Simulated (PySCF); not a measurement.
Gas-phase reaction: 2 GeH2 + C3H8 ⇌ 2 GeH3 + C3H6 (cyclic)

Energies from PySCF (xtb for GFN2), thermal terms from the rigid-rotor harmonic-oscillator model, ideal gas at 1 bar. † marks an energy on the PBE0/def2-TZVP geometry and frequencies; other levels use their own. MP2 freezes the core. 6-31G* has spherical d functions here. Open shells (unrestricted): GeH3 (multiplicity 2); the rest are closed-shell singlets. GFN2 has no spin-polarisation term. B3LYP is the form with VWN-RPA correlation. Ge: all electrons, no relativistic terms. GeH2, GeH3: computed as isolated molecules; such fragments, hydroxides, amides, oligomers or adducts are transient or little studied in the gas. MP2 isn't extrapolated to the basis-set limit.

MP2/def2-SVP† gives ΔH°(298 K) = 51 kJ.

**Question.** What do GFN2-xTB, B3LYP/def2-TZVP†, B3LYP/6-31G* give?

**Answer.** GFN2-xTB: 282 kJ; B3LYP/def2-TZVP†: 108 kJ; B3LYP/6-31G*: 124 kJ. For scale, ΔH°(298 K) is 51 kJ at this level, 98 kJ at ωB97M-V/def2-TZVP†, and runs from 44 to 282 kJ over the 20 levels computed.
